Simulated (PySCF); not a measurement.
GeHF2Br, SMILES [F][GeH]([F])[Br]. Coordinates come from a B3LYP-D3(BJ)/def2-SVP optimisation. The structure was generated by enumeration, and PubChem lists no compound with its InChIKey, so it may never have been made.

Calculation: B3LYP-D3(BJ)/def2-SVP run with PySCF.

Harmonic wavenumbers (cm⁻¹): 155, 191, 247, 327, 701, 719, 729, 747, 2209. Rotational constants (GHz): 5.567, 1.576, 1.357; symmetry number 1.

Q: Work out the zero-point energy and the ideal-gas rigid-rotor harmonic-oscillator thermochemistry at 298.15 K and 1 atm.

A: ZPE = ½ Σ hcν = ½ × 6025 cm⁻¹ = 8.61 kcal/mol. H − E(el) = 12.55 kcal/mol. Entropy in cal/(mol K): translation 41.66, rotation 27.69, vibration 8.97, total 78.32. G − E(el) = -10.80 kcal/mol. Cp = 18.23 cal/(mol K).
